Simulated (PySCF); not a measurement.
Gas-phase reaction: 2 AgI + 2 H = Ag2 + 2 HI

Energies from PySCF, thermal terms from the rigid-rotor harmonic-oscillator model, ideal gas at 1 bar. † marks an energy on the PBE0/def2-TZVP geometry and frequencies. MP2 freezes the core. Open shells (unrestricted): H (multiplicity 2); the rest are closed-shell singlets. Ag, I: scalar-relativistic def2 core potential, no spin-orbit coupling. MP2 isn't extrapolated to the basis-set limit.

BLYP/def2-TZVP† gives ΔH°(298 K) = -335 kJ.

### Question
What do r2SCAN/def2-TZVP†, MP2/def2-TZVPP†, LDA/def2-TZVP† give?

### Answer
r2SCAN/def2-TZVP†: -292 kJ; MP2/def2-TZVPP†: -277 kJ; LDA/def2-TZVP†: -352 kJ. For scale, ΔH°(298 K) is -335 kJ at this level, -270 kJ at ωB97M-V/def2-TZVP†, and runs from -406 to -121 kJ over the 18 levels computed.
